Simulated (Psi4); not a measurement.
ClO₃Re (SMILES [O]=[Re](=[O])(=[O])[Cl]), singlet, at a GFN2-xTB geometry (such geometries of metal compounds can be far from the true shape) (core potentials on Re), atoms displaced at random by about 0.002 Å a coordinate; CAM-B3LYP/def2-SVP in Psi4 1.11.

The Psi4 input:
```
memory 2 GB

molecule {
0 1
  Re    0.17023699   -0.00964551   -0.12046001
  O     1.15957678    1.26362975    0.25959203
  O     0.90482952   -1.46929608    0.21315318
  O    -0.32910634    0.06019555   -1.70042718
  Cl   -1.56039197    0.12266200    1.10714308
}

set basis def2-svp

energy('cam-b3lyp')
print_variables()
```

Write the output that Psi4 gives for this input, abridged.


```
   => Loading Basis Set <=

    Name: DEF2-SVP
    Role: ORBITAL
    Keyword: BASIS

    !!!  WARNING: ECP capability is in beta. Please check occupations closely.  !!!

         ---------------------------------------------------------
                                   SCF
               by Justin Turney, Rob Parrish, Andy Simmonett
                          and Daniel G. A. Smith
                              RKS Reference
         ---------------------------------------------------------

  ==> Geometry <==

    Molecular point group: c1
    Full point group: C1

    Geometry (in Angstrom), charge = 0, multiplicity = 1:

       Center              X                  Y                   Z               Mass
    ------------   -----------------  -----------------  -----------------  -----------------
         RE           0.151646889297    -0.010235608664    -0.107708185741   186.955750100000
         O            1.140986679297     1.263039651336     0.272343854259    15.994914619570
         O            0.886239419297    -1.469886178664     0.225905004259    15.994914619570
         O           -0.347696440703     0.059605451336    -1.687675355741    15.994914619570
         CL          -1.578982070703     0.122071901336     1.119894904259    34.968852682000

  Running in c1 symmetry.

  Rotational constants: A =      0.14011  B =      0.07636  C =      0.07626 [cm^-1]
  Rotational constants: A =   4200.50117  B =   2289.22953  C =   2286.34560 [MHz]
  Nuclear repulsion =  285.595514195548958

  Charge       = 0
  Multiplicity = 1
  Electrons    = 56
  Nalpha       = 28
  Nbeta        = 28

  ==> Algorithm <==

  SCF Algorithm Type is DF.
  DIIS enabled.
  MOM disabled.
  Fractional occupation disabled.
  Guess Type is SAD.
  Energy threshold   = 1.00e-06
  Density threshold  = 1.00e-06
  Integral threshold = 1.00e-12

  ==> Primary Basis <==

  Basis Set: DEF2-SVP
    Blend: DEF2-SVP
    Number of shells: 38
    Number of basis functions: 92
    Number of Cartesian functions: 101
    Spherical Harmonics?: true
    Max angular momentum: 3

  Core potential: DEF2-SVP
    Number of shells: 4
    Number of ECP primitives: 10
    Number of ECP core electrons: 60
    Max angular momentum: 3

  ==> DFT Potential <==

   => LibXC <=

    Version 7.1.2
    S. Lehtola, C. Steigemann, M. J. T. Oliveira, and M. A. L. Marques,  SoftwareX 7, 1–5 (2018) (10.1016/j.softx.2017.11.002)

   => Composite Functional: CAM-B3LYP <=

[...]
   @DF-RKS iter   7:  -763.83585275756730   -4.91955e-04   2.50955e-04 DIIS/ADIIS
   @DF-RKS iter   8:  -763.83604768628504   -1.94929e-04   5.15372e-05 DIIS
   @DF-RKS iter   9:  -763.83605717131093   -9.48503e-06   7.40277e-06 DIIS
   @DF-RKS iter  10:  -763.83605770689724   -5.35586e-07   2.77358e-06 DIIS
   @DF-RKS iter  11:  -763.83605778227206   -7.53748e-08   9.35240e-07 DIIS
  Energy and wave function converged.

  ==> Post-Iterations <==

   Electrons on quadrature grid:
      Ntotal   =   56.0000075532 ; deviation = 7.553e-06

    Orbital Energies [Eh]
    ---------------------

    Doubly Occupied:

[...]
      28A     -0.423952

    Virtual:

[...]
      92A    504.054920

    Final Occupation by Irrep:
              A
    DOCC [    28 ]
    NA   [    28 ]
    NB   [    28 ]

  @DF-RKS Final Energy:  -763.83605778227206

   => Energetics <=

    Nuclear Repulsion Energy =            285.5955141955489580
    One-Electron Energy =               -1645.2395747569323703
    Two-Electron Energy =                 642.3897590009361238
    DFT Exchange-Correlation Energy =     -46.5817562218247261
    Empirical Dispersion Energy =           0.0000000000000000
    VV10 Nonlocal Energy =                  0.0000000000000000
    Total Energy =                       -763.8360577822720643

Computation Completed

Properties will be evaluated at   0.000000,   0.000000,   0.000000 [a0]

Properties computed using the SCF density matrix

 Multipole Moments:

 ------------------------------------------------------------------------------------
     Multipole            Electronic (a.u.)      Nuclear  (a.u.)        Total (a.u.)
 ------------------------------------------------------------------------------------

 L = 1.  Multiply by 2.5417464519 to convert [e a0] to [Debye]
 Dipole X            :         20.4687880          -21.0359675           -0.5671795
 Dipole Y            :         -1.3306895            1.4055019            0.0748124
 Dipole Z            :        -14.5488817           14.9424020            0.3935203
 Magnitude           :                                                    0.6943685

 ------------------------------------------------------------------------------------

  Variable Map:
  ----------------------------------------------------------------------------
[...]
  Array Variable Map:
  ----------------------------------------------------------------------------
[...]
[...]
```
